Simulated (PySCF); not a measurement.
Gas-phase reaction: borazine + 2 BCl3 + H2 → 3 BCl2NH2 + 2 BH

Method: PySCF energies plus ideal-gas RRHO corrections (1 bar). † marks an energy on the PBE0/def2-TZVP geometry and frequencies; other levels use their own. CCSD(T) freezes the core. 6-31G* has spherical d functions here. All species are closed-shell singlets. BCl2NH2: computed as isolated molecules; such fragments, hydroxides, amides, oligomers or adducts are transient or little studied in the gas. CCSD(T) isn't extrapolated to the basis-set limit.

CCSD(T)/def2-SVP† gives ΔH°(298 K) = 978 kJ.

Q: What do HF/def2-TZVP†, HF/6-31G*, PBE/def2-TZVP† give?

A: HF/def2-TZVP†: 879 kJ; HF/6-31G*: 910 kJ; PBE/def2-TZVP†: 1024 kJ. For scale, ΔH°(298 K) is 978 kJ at this level, 981 kJ at ωB97M-V/def2-TZVP†, and runs from 879 to 1126 kJ over the 18 levels computed.
